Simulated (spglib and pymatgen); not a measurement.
# Rb6AlSb3 structure problem

Space group P2₁/m (No. 11); a = 10.766 Å, b = 6.272 Å, c = 12.437 Å, α = γ = 90.00°, β = 100.74°

| atom | site | symmetry | x | y | z |
|---|---|---|---|---|---|
| Rb | 2e | m | 0.8788 | 0.2500 | 0.3242 |
| Rb | 2e | m | 0.1355 | 0.7500 | 0.0237 |
| Rb | 2e | m | 0.5589 | 0.2500 | 0.4583 |
| Rb | 2e | m | 0.5423 | 0.2500 | 0.0769 |
| Rb | 2e | m | 0.2583 | 0.2500 | 0.2223 |
| Rb | 2e | m | 0.0872 | 0.7500 | 0.3685 |
| Al | 2e | m | 0.3206 | 0.2500 | 0.7200 |
| Sb | 2e | m | 0.4327 | 0.7500 | 0.2280 |
| Sb | 2e | m | 0.2118 | 0.2500 | 0.5120 |
| Sb | 2e | m | 0.1797 | 0.2500 | 0.8766 |

Question: Compute the powder pattern for neutron radiation (λ = 1.5401 Å).

Answer: Simulated powder pattern, neutron, λ = 1.5401 Å (kinematic, ideal powder, no thermal factors, coherent scattering alone; the 30 strongest lines at most, above 1 %, up to 2θ = 90°):

```json
[
 {"2θ (°)": "24.82", "I/Imax (%)": "18", "hkl": "(103)"},
 {"2θ (°)": "24.96", "I/Imax (%)": "12", "hkl": "(-2 0 3)"},
 {"2θ (°)": "25.23", "I/Imax (%)": "17", "hkl": "(300)"},
 {"2θ (°)": "28.43", "I/Imax (%)": "84", "hkl": "(020)"},
 {"2θ (°)": "28.66", "I/Imax (%)": "90", "hkl": "(113)"},
 {"2θ (°)": "28.78", "I/Imax (%)": "100", "hkl": "(-2 1 3)"},
 {"2θ (°)": "29.02", "I/Imax (%)": "89", "hkl": "(310)"},
 {"2θ (°)": "38.09", "I/Imax (%)": "16", "hkl": "(123)"},
 {"2θ (°)": "38.37", "I/Imax (%)": "16", "hkl": "(320)"},
 {"2θ (°)": "43.62", "I/Imax (%)": "25", "hkl": "(-1 0 6)"},
 {"2θ (°)": "44.12", "I/Imax (%)": "22", "hkl": "(403)"},
 {"2θ (°)": "44.37", "I/Imax (%)": "22", "hkl": "(-5 0 3)"},
 {"2θ (°)": "50.48", "I/Imax (%)": "33", "hkl": "(133)"},
 {"2θ (°)": "50.56", "I/Imax (%)": "36", "hkl": "(-2 3 3)"},
 {"2θ (°)": "50.71", "I/Imax (%)": "33", "hkl": "(330)"},
 {"2θ (°)": "52.89", "I/Imax (%)": "36", "hkl": "(-1 2 6)"},
 {"2θ (°)": "53.10", "I/Imax (%)": "20", "hkl": "(216)"},
 {"2θ (°)": "53.33", "I/Imax (%)": "32", "hkl": "(423)"},
 {"2θ (°)": "53.39", "I/Imax (%)": "17", "hkl": "(-4 1 6)"},
 {"2θ (°)": "53.54", "I/Imax (%)": "34", "hkl": "(-5 2 3)+(233)"},
 {"2θ (°)": "53.97", "I/Imax (%)": "17", "hkl": "(610)"},
 {"2θ (°)": "58.82", "I/Imax (%)": "23", "hkl": "(040)"},
 {"2θ (°)": "68.94", "I/Imax (%)": "14", "hkl": "(236)"},
 {"2θ (°)": "69.69", "I/Imax (%)": "11", "hkl": "(630)"},
 {"2θ (°)": "76.02", "I/Imax (%)": "22", "hkl": "(-1 4 6)"},
 {"2θ (°)": "76.38", "I/Imax (%)": "19", "hkl": "(443)"},
 {"2θ (°)": "76.56", "I/Imax (%)": "19", "hkl": "(-5 4 3)"},
 {"2θ (°)": "81.14", "I/Imax (%)": "17", "hkl": "(153)"},
 {"2θ (°)": "81.20", "I/Imax (%)": "19", "hkl": "(-2 5 3)"},
 {"2θ (°)": "81.32", "I/Imax (%)": "17", "hkl": "(350)"}
]
```

Coordinates from mp-9698 of the Materials Project (computed, not measured). By spglib and pymatgen, symprec 0.01 Å.
